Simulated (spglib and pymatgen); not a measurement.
Simulated powder pattern, Co Kα, λ = 1.79026 Å (kinematic, ideal powder, no thermal factors, no anomalous dispersion; the 14 strongest lines at most, above 1 %, up to 2θ = 90°):

| 2θ (°) | I/Imax (%) |
|---|---|
| 17.72 | 74 |
| 25.92 | 21 |
| 25.96 | 20 |
| 27.29 | 58 |
| 28.10 | 91 |
| 28.19 | 100 |
| 28.21 | 88 |
| 30.76 | 30 |
| 30.79 | 28 |
| 32.64 | 98 |
| 33.65 | 20 |
| 40.44 | 37 |
| 51.47 | 19 |
| 71.06 | 18 |

To which candidate does the pattern belong?
A. SiP2O7, P2₁/c (No. 14), a = 4.7415 Å, b = 6.3250 Å, c = 14.7469 Å, α = γ = 90.00°, β = 90.10°
B. Yb2SiO5, C2/c (No. 15), a = 15.8347 Å, b = 6.3702 Å, c = 11.2081 Å, α = γ = 90.00°, β = 128.30°
C. Ho2SiO5, P2₁/c (No. 14), a = 9.0199 Å, b = 6.8026 Å, c = 6.6501 Å, α = γ = 90.00°, β = 105.42°
D. Lu2SiO5, C2/c (No. 15), a = 14.1677 Å, b = 6.5885 Å, c = 10.1318 Å, α = γ = 90.00°, β = 122.08°

A, SiP2O7, P2₁/c (No. 14), a = 4.7415 Å, b = 6.3250 Å, c = 14.7469 Å, α = γ = 90.00°, β = 90.10°

Other candidates: Lu2SiO5, DFT-relaxed, Materials Project mp-16969; Ho2SiO5, DFT-relaxed, Materials Project mp-17065; Yb2SiO5, DFT-relaxed, Materials Project mp-17702.

Structure: Materials Project mp-4769, relaxed with DFT. (spglib and pymatgen; tolerance 0.01 Å.)
